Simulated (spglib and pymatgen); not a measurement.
# Zr5Sb3S: one structure

This cell was written in a non-standard basis with a shifted origin.

```
CELL_PARAMETERS angstrom
      1.83311    -5.13149     6.46634
      7.36390     0.30324    -7.37601
      7.31259    -2.50283     6.99903
ATOMIC_POSITIONS crystal
  S  0.96373 0.60430 0.21269
  S  0.46373 0.60430 0.71269
  Sb 0.11227 0.00284 0.06415
  Sb 0.01081 0.00284 0.56415
  Sb 0.91665 0.20576 0.86123
  Sb 0.81519 0.20576 0.36123
  Sb 0.11227 0.60430 0.46269
  Sb 0.81519 0.60430 0.96269
  Zr 0.46360 0.85417 0.71282
  Zr 0.46373 0.27097 0.04602
  Zr 0.46386 0.60430 0.46269
  Zr 0.96373 0.93763 0.87935
  Zr 0.46373 0.93763 0.37935
  Zr 0.71399 0.35443 0.21256
  Zr 0.96373 0.27097 0.54602
  Zr 0.46360 0.60430 0.96269
  Zr 0.21347 0.85417 0.21282
  Zr 0.46386 0.35443 0.71256
```

Q: Determine the space group and list the independent atoms.

A: Hexagonal, point group 6/mmm, Pearson symbol hP18; the primitive cell holds 18 atoms. Sites, in one of the equivalent choices of origin:

Space group P6₃/mcm (No. 193); a = 8.4561 Å, b = 8.4561 Å, c = 6.1007 Å, α = 90.00°, β = 90.00°, γ = 120.00°

```tsv
atom	site	symmetry	x	y	z
Zr	4d	3.2	0.3333	0.6667	0.0000
Zr	6g	m2m	0.2499	0.2499	0.2500
Sb	6g	m2m	0.6015	0.6015	0.2500
S	2b	-3.m	0.0000	0.0000	0.0000
```

Structure: Materials Project mp-1189323, relaxed with DFT. Analysis: spglib and pymatgen, 0.01 Å.
